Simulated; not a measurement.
Na₃, SMILES [Na]([Na])[Na] (connectivity only; charge and spin as stated), neutral, multiplicity 2.

The structure is a stationary point at B3LYP-D3(BJ)/def2-TZVP.

Two levels are set side by side: PBE/def2-TZVPD and PBE0/def2-TZVPD. Energy differences of separate SCF runs at the same geometry; the states with an electron removed or added have multiplicity 1 and 1. Differences are taken from unrounded values.

```
quantity                         PBE0
-------------------------------  ----
vertical ionisation energy (eV)  4.23
vertical electron affinity (eV)  0.62
```

Problem. What does PBE give, and how far is it from PBE0? (An estimate is asked for; the answer gives what the named calculation found.)

Solution. 
```json
[
 {"quantity": "vertical ionisation energy (eV)", "PBE": "4.28", "PBE minus PBE0": "0.05"},
 {"quantity": "vertical electron affinity (eV)", "PBE": "0.68", "PBE minus PBE0": "0.06"}
]
```
